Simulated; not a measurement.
## How a calculation on MgTe (P4_2/mmc, 4 atoms in the cell) responds to its settings

```
MgTe
1.0
    4.16564     0.00000     0.00000
    0.00000     4.16564     0.00000
    0.00000     0.00000     7.33489
Mg Te
2 2
Cartesian
  0.00000   2.08282   0.00000
  2.08282   0.00000   3.66744
  0.00000   0.00000   1.83372
  0.00000   0.00000   5.50117
```

Base run A: the program with PBE, self-consistent single point.

Its settings: basis.ecutwfc = 420 eV; kpoints.mp_grid.grid = 4 4 3; hamiltonian.xc = pbe; hamiltonian.pseudopotentials = {kind: paw} (the program's default PAW files); scf.occupations.method = fermi_dirac; scf.occupations.width = 0.1 eV.

The starting cell was generated: these elements placed on a structure prototype, without a prior relaxation; it need not be a known phase or ordering of this composition. In the base run, with a pressure of about 5 GPa the cell is away from its equilibrium volume at this level. The program's pressure includes its estimate of the finite-basis (Pulay) stress. The run gives no clean gap (levels at the Fermi energy touch, overlap or are partly filled at this smearing), which alone does not show that the compound is a metal. Without a gap this mesh is coarse (it stands for a supercell whose shortest vector is 17 Å).

ΔF is the free energy per atom less that of run A. 

Run A gave: pressure (GPa) 4.97; TS (meV/atom) 8.6; k-points 12.

Runs:
- B: kpoints.mp_grid.grid, scf.occupations.width = 3 3 2, 0.03 eV
- C: kpoints.mp_grid.grid, scf.occupations.width = 3 3 2, 0.1 eV
- D: kpoints.mp_grid.grid, scf.occupations.width = 3 3 2, 0.3 eV
- E: kpoints.mp_grid.grid, scf.occupations.width = 4 4 2, 0.03 eV
- F: kpoints.mp_grid.grid, scf.occupations.width = 4 4 2, 0.1 eV
- G: kpoints.mp_grid.grid, scf.occupations.width = 4 4 2, 0.3 eV
- H: kpoints.mp_grid.grid, scf.occupations.width = 4 4 3, 0.03 eV
- I: kpoints.mp_grid.grid, scf.occupations.width = 4 4 3, 0.3 eV
- J: kpoints.mp_grid.grid, scf.occupations.width = 5 5 3, 0.03 eV
- K: kpoints.mp_grid.grid, scf.occupations.width = 5 5 3, 0.1 eV
- L: kpoints.mp_grid.grid, scf.occupations.width = 5 5 3, 0.3 eV

Task: What does run I change against A?

Result: The free energy goes down by 32.9 meV/atom and the pressure goes from 4.97 to 4.77 GPa.

Task: What does run J change against A?

Result: The free energy goes down by 4.3 meV/atom and the pressure goes from 4.97 to 5.13 GPa.

| run | ΔF (meV/atom) | pressure (GPa) | TS (meV/atom) | k-points |
|---|---|---|---|---|
| A | 0.00 | 4.97 | 8.6 | 12 |
| B | 79.0 | 5.87 | 0.4 | 6 |
| C | 75.2 | 5.82 | 9.3 | 6 |
| D | 34.6 | 5.42 | 96.7 | 6 |
| E | 27.8 | 4.94 | 1.7 | 12 |
| F | 21.7 | 4.94 | 11.9 | 12 |
| G | -19.7 | 4.74 | 90.0 | 12 |
| H | 4.2 | 4.98 | 1.2 | 12 |
| I | -32.9 | 4.77 | 77.1 | 12 |
| J | -4.3 | 5.13 | 1.1 | 12 |
| K | -8.2 | 5.05 | 8.0 | 12 |
| L | -40.8 | 4.72 | 77.0 | 12 |

Keys are those of the program.
